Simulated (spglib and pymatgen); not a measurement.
Simulated powder pattern, Cu Kα1, λ = 1.54056 Å (kinematic, ideal powder, no thermal factors, no anomalous dispersion; the 14 strongest lines at most, above 1 %, up to 2θ = 90°):

```tsv
2θ (°)	I/Imax (%)
12.51	15
25.18	15
25.39	19
26.43	4.8
28.26	100
36.06	20
43.35	4.8
44.36	25
46.56	14
51.80	16
53.43	16
66.26	4.8
71.89	13
83.25	5.1
```

To which candidate does the pattern belong?
A) RbCaI3, Pnma (No. 62), a = 10.4690 Å, b = 4.6937 Å, c = 17.3742 Å, α = β = γ = 90.00°
B) Rb4TmI6, R-3c, hexagonal axes (No. 167), a = b = 14.2828 Å, c = 17.2054 Å, α = β = 90.00°, γ = 120.00°
C) RbSnI3, Pnma (No. 62), a = 10.4065 Å, b = 4.7530 Å, c = 17.4391 Å, α = β = γ = 90.00°
D) RbTiI3, P6₃cm (No. 185), a = b = 14.1368 Å, c = 7.0096 Å, α = β = 90.00°, γ = 120.00°

D, RbTiI3, P6₃cm (No. 185), a = b = 14.1368 Å, c = 7.0096 Å, α = β = 90.00°, γ = 120.00°

Other candidates: Rb4TmI6, DFT-relaxed, Materials Project mp-568627; RbSnI3, DFT-relaxed, Materials Project mp-29405; RbCaI3, DFT-relaxed, Materials Project mp-998592.

Structure: Materials Project mp-27812, relaxed with DFT. By spglib and pymatgen, symprec 0.01 Å.
